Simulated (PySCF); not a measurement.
Gas-phase reaction: AlF2 + AlOF → Al2O + 3 F

Computed with PySCF and rigid-rotor harmonic-oscillator thermochemistry at 1 bar. Table values come from the NASA 1993 polynomials. After a fit of one offset per element over all species, the range-separated, M06-2X, PBE0/def2-QZVP and CCSD(T)/def2-TZVPP enthalpies, where run, lie to one side of the table for AlF2 (+60 kJ/mol), AlOF (+153 kJ/mol), Al2O (-34 kJ/mol): a fault of the table's entry, another state or a shared error of the levels is possible; this was not checked at source. S°(298 K) at PBE0/def2-TZVP differs from the NASA 1993 table for AlOF (+8 J/mol/K), Al2O (+6 J/mol/K); whether the harmonic model or the table's entry is off was not settled. † marks an energy on the PBE0/def2-TZVP geometry and frequencies; other levels use their own. MP2 and CCSD(T) freeze the core. Open shells (unrestricted): AlF2 (multiplicity 2), F (multiplicity 2, electronic degeneracy 6); the rest are closed-shell singlets. Spin-orbit splitting is ignored; it lowers the true energy and changes the entropy of F. For this reaction the table lies outside the span of B3LYP, CCSD(T), M06-2X, MP2, PBE0, r2SCAN, ωB97M-V, ωB97X-V in their largest bases here; which side is off was not settled. MP2 isn't extrapolated to the basis-set limit; its ΔH°(298 K) is 1140.3 kJ in def2-SVP and 1243.6 kJ in def2-TZVPP. CCSD(T) isn't extrapolated to the basis-set limit; its ΔH°(298 K) is 1014.2 kJ in def2-SVP and 1111.0 kJ in def2-TZVPP. The harmonic model lacks anharmonicity and excited electronic states, which grow with temperature; levels with a mode under 35 cm⁻¹ are left out. Soft modes under 120 cm⁻¹ make the harmonic entropy rough for Al2O. The table's entry may be an old estimate for AlF2, AlOF, Al2O (not checked at source). Warning, large T1 diagnostic: Al2O, AlOF (CCSD(T)/def2-SVP†).

```tsv
level	ΔH°(298 K), kJ	minus table	ΔG°(2000 K), kJ
table	1369.1	-	883.1
BLYP/def2-TZVP†	1171.5	-197.6	688.1
CCSD(T)/def2-SVP†	1014.2	-354.9	530.8
M06-2X/def2-TZVP†	1115.1	-254.0	631.7
MP2/def2-SVP†	1140.3	-228.8	656.9
PBE/def2-TZVP†	1197.5	-171.6	714.1
PBE0/def2-QZVP†	1122.7	-246.4	639.3
PBE0/def2-TZVP	1110.6	-258.5	627.2
r2SCAN/def2-TZVP†	1179.4	-189.7	696.0
LDA/def2-TZVP†	1373.7	4.6	890.3
ωB97X-V/def2-TZVP†	1125.8	-243.3	642.3
```
